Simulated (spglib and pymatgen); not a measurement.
Ru₄Pb₄O₁₃ in F-43m

Space group F-43m (No. 216); a = 10.252 Å, b = 10.252 Å, c = 10.252 Å, α = 90.00°, β = 90.00°, γ = 90.00°

```
atom  site  symmetry       x       y       z
----  ----  --------  ------  ------  ------
Ru     16e       .3m  0.3750  0.3750  0.3750
Pb     16e       .3m  0.8770  0.8770  0.8770
O      24g      2.mm  0.0509  0.2500  0.2500
O      24f      2.mm  0.0000  0.0000  0.3043
O       4d      -43m  0.7500  0.7500  0.7500
```

Question: What layers does a cut along (211) meet, and what is the surface unit cell?

Answer: Surface mesh 7.249 Å × 17.756 Å, angle 90.0°, area 128.72 Å². The stacking repeats (up to a lateral shift) every 2.093 Å. Layers (atoms within 0.1 Å grouped), per mesh:

```csv
layer,height (Å),atoms,gap to next (Å)
1,0.01,Ru2 O Pb2,0.43
2,0.44,O2,0.39
3,0.83,O4,0.21
4,1.04,Pb2 Ru2,0.23
5,1.27,O4,0.39
6,1.65,O2,0.45
```

Structure: Materials Project mp-674149, relaxed with DFT. Worked out with spglib and pymatgen to 0.01 Å.
